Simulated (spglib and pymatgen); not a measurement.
Zr3Si: one structure

This cell was written in a non-standard basis with a shifted origin.

```
CELL_PARAMETERS angstrom
     11.02504    11.02504     5.44391
     11.02504     0.00000     0.00000
     11.02504    11.02504     0.00000
ATOMIC_POSITIONS crystal
  Si 0.75870 0.14983 0.70203
  Si 0.68318 0.14983 0.27755
  Si 0.68318 0.64475 0.86717
  Si 0.18318 0.23437 0.03009
  Si 0.75870 0.64475 0.29165
  Si 0.25870 0.56021 0.53911
  Si 0.18318 0.56021 0.11463
  Si 0.25870 0.23437 0.45457
  Zr 0.96125 0.86046 0.11496
  Zr 0.19301 0.56299 0.42437
  Zr 0.98063 0.50180 0.99107
  Zr 0.19301 0.23159 0.70069
  Zr 0.00452 0.87138 0.66874
  Zr 0.74887 0.28667 0.97913
  Zr 0.96125 0.93412 0.47362
  Zr 0.48063 0.86046 0.09558
  Zr 0.24887 0.23159 0.14483
  Zr 0.43736 0.92320 0.90046
  Zr 0.48063 0.93412 0.45424
  Zr 0.69301 0.50791 0.59007
  Zr 0.93736 0.70682 0.42637
  Zr 0.98063 0.29278 0.55875
  Zr 0.50452 0.08776 0.14283
  Zr 0.46125 0.50180 0.01045
  Zr 0.00452 0.92320 0.83330
  Zr 0.50452 0.70682 0.35921
  Zr 0.69301 0.28667 0.53499
  Zr 0.46125 0.29278 0.57813
  Zr 0.93736 0.08776 0.20999
  Zr 0.74887 0.50791 0.03421
  Zr 0.24887 0.56299 0.86851
  Zr 0.43736 0.87138 0.73590
```

Task: What is the symmetry of this crystal? Give space group, standard cell and sites.

Result: Tetragonal, point group 4/m, Pearson symbol tP32; the primitive cell holds 32 atoms. Sites, in one of the equivalent choices of origin:

Space group P4₂/n, origin choice 1 (No. 86); a = 11.0250 Å, b = 11.0250 Å, c = 5.4439 Å, α = 90.00°, β = 90.00°, γ = 90.00°

```json
[
 {"atom": "Zr", "site": "8g", "symmetry": "1", "x": "0.6082", "y": "0.0823", "z": "0.0336"},
 {"atom": "Zr", "site": "8g", "symmetry": "1", "x": "0.1382", "y": "0.0275", "z": "0.7779"},
 {"atom": "Zr", "site": "8g", "symmetry": "1", "x": "0.3207", "y": "0.2162", "z": "0.0097"},
 {"atom": "Si", "site": "8g", "symmetry": "1", "x": "0.2052", "y": "0.0423", "z": "0.2878"}
]
```

The structure is the DFT-relaxed one (GGA, GGA+U or r2SCAN) of Materials Project entry mp-1200912. By spglib and pymatgen, symprec 0.01 Å.
